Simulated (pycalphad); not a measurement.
**Effect of Y content in Cu-Y**

Computed with pycalphad from the COST 507 light-alloy database (1999), at 1 atm. The data set is of 1999 and partly superseded. Amounts are mole fractions of atoms. Diffusion is slow at the low end, where real alloys seldom reach equilibrium.

| alloy | liquidus (K) | first solid | solidus (K) | phases at 500 K |
|---|---|---|---|---|
| Cu-25.7Y (at.%) | 1205 | CU4Y | 1149 | CU7Y2 0.69, CU2Y_R 0.31 |
| Cu-51.4Y (at.%) | 1218 | CUY | 1070 | CUY 0.97, HCP_A3 0.03 |
| Cu-77.1Y (at.%) | 1511 | HCP_A3 | 1070 | HCP_A3 0.54, CUY 0.46 |

Database names, with the compositions (at.%) that they take in these runs: CU7Y2: Cu 78 Y 22; CU2Y_R: Cu 67 Y 33; CUY: Cu 50 Y 50. HCP_A3 is hcp.
